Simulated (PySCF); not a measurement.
Gas-phase reaction: 2 InCl + 2 HCl + 2 NH2 + Cl2 → 2 InCl3.NH3

Computed with PySCF and rigid-rotor harmonic-oscillator thermochemistry at 1 bar. † marks an energy on the PBE0/def2-TZVP geometry and frequencies. MP2 and CCSD(T) freeze the core. Open shells (unrestricted): NH2 (multiplicity 2); the rest are closed-shell singlets. In: scalar-relativistic def2 core potential, no spin-orbit coupling. Adducts (InCl3.NH3) have no counterpoise correction, and HF, PBE, BLYP, B3LYP and PBE0 lack dispersion. InCl3.NH3: computed as isolated molecules; such fragments, hydroxides, amides, oligomers or adducts are transient or little studied in the gas. MP2 isn't extrapolated to the basis-set limit; its ΔH°(298 K) is -1249.2 kJ in def2-SVP and -1161.7 kJ in def2-TZVPP. CCSD(T) isn't extrapolated to the basis-set limit. The harmonic model lacks anharmonicity and excited electronic states, which grow with temperature; levels with a mode under 35 cm⁻¹ are left out. Soft modes under 120 cm⁻¹ make the harmonic entropy rough for InCl3.NH3.

```tsv
level	ΔE electronic, kJ	ΔH°(298 K), kJ	ΔS°(298 K), J/K	ΔG°(2500 K), kJ
CCSD(T)/def2-SVP†	-1214	-1151	-666	407
M06-2X/def2-TZVP†	-1236	-1173	-666	385
MP2/def2-TZVPP†	-1225	-1162	-666	396
PBE/def2-TZVP†	-1090	-1027	-666	531
PBE0/def2-QZVP†	-1129	-1066	-666	492
LDA/def2-TZVP†	-1301	-1238	-666	320
```
ΔH° is lowest at LDA/def2-TZVP† and highest at PBE/def2-TZVP†. No reference value is set beside these.
